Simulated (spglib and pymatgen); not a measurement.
**Te in C2/m**

Space group C2/m (No. 12); a = 7.641 Å, b = 4.296 Å, c = 5.977 Å, α = 90.00°, β = 90.90°, γ = 90.00°

```
atom  site  symmetry       x       y       z
----  ----  --------  ------  ------  ------
Te      4i         m  0.3095  0.0000  0.3388
Te      2a       2/m  0.0000  0.0000  0.0000
```

Task: Expand the sites to the full conventional cell.

Result: 6 atoms, in fractional coordinates:

```csv
atom,x,y,z
Te,0.1905,0.5000,0.6612
Te,0.3095,0.0000,0.3388
Te,0.6905,0.0000,0.6612
Te,0.8095,0.5000,0.3388
Te,0.0000,0.0000,0.0000
Te,0.5000,0.5000,0.0000
```

The structure is the DFT-relaxed one (GGA, GGA+U or r2SCAN) of Materials Project entry mp-570459. Analysis: spglib and pymatgen, 0.01 Å.
